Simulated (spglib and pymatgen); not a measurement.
A powder of YHoCo4 is cubic.

Simulated powder pattern, Co Kα, λ = 1.79026 Å (kinematic, ideal powder, no thermal factors, no anomalous dispersion; the 18 strongest lines at most, above 1 %, up to 2θ = 90°):

```json
[
 {"2θ (°)": "25.06", "I/Imax (%)": "11"},
 {"2θ (°)": "29.02", "I/Imax (%)": "5.5"},
 {"2θ (°)": "41.50", "I/Imax (%)": "55"},
 {"2θ (°)": "49.10", "I/Imax (%)": "100"},
 {"2θ (°)": "51.43", "I/Imax (%)": "20"},
 {"2θ (°)": "66.19", "I/Imax (%)": "2.9"},
 {"2θ (°)": "68.14", "I/Imax (%)": "2.4"},
 {"2θ (°)": "75.71", "I/Imax (%)": "20"},
 {"2θ (°)": "81.22", "I/Imax (%)": "31"}
]
```

**Question.** What lattice and cell parameters give these lines?

**Answer.** With 1/d² = (h² + k² + l²)/a², the values of sin²θ stand in the ratios 3 : 4 : 8 : 11 : 12 : 19 : 20 : 24 : 27. Centring F, a = 7.1460 Å, b = 7.1460 Å, c = 7.1460 Å, α = 90.00°, β = 90.00°, γ = 90.00°. Lines: 25.06° (111), 29.02° (200), 41.50° (220), 49.10° (311), 51.43° (222), 66.19° (331), 68.14° (420), 75.71° (422), 81.22° (511)+(333). The structure behind the pattern has space group F-43m (No. 216); the lines alone need not fix it.

Structure: Materials Project mp-1215908, relaxed with DFT. Analysis: spglib and pymatgen, 0.01 Å.
